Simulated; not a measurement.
NbC (rock salt), cut as (110) film, 2 layers, bare. Cell contents Nb2C2; atoms relaxed. k-points: Γ-centred 10×14×1 mesh; occupations: Fermi-Dirac, 0.050 eV; spin-polarised, moments started parallel. Scalar-relativistic, no spin-orbit coupling.

 The relaxation kept the symmetry of its start, so a lower minimum of less symmetry isn't excluded. The in-plane lattice is held at the bulk value. The smallest surface cell admits no reconstruction.

### Question
What electronic structure (gap or metallic character, levels against vacuum) and energy does PBE give?

### Answer

* **electronic character**: metallic (bands cross the Fermi level)
* **work function**: 3.40 eV
* **excess energy per atom over the reference cells Nb2C2**: 1.193 eV/atom
* **excess energy per area of one face**: 2.69 J/m²
* **net moment**: 0.00 μB
* **started magnetic order**: not kept, by the code's warning
* **change of bonding against the cut**: none
* **number of neighbours within 2.425 Å**: 4 for 4 atoms
* **mean C-Nb distance (least to greatest)**: 2.136 Å (2.021 to 2.251)
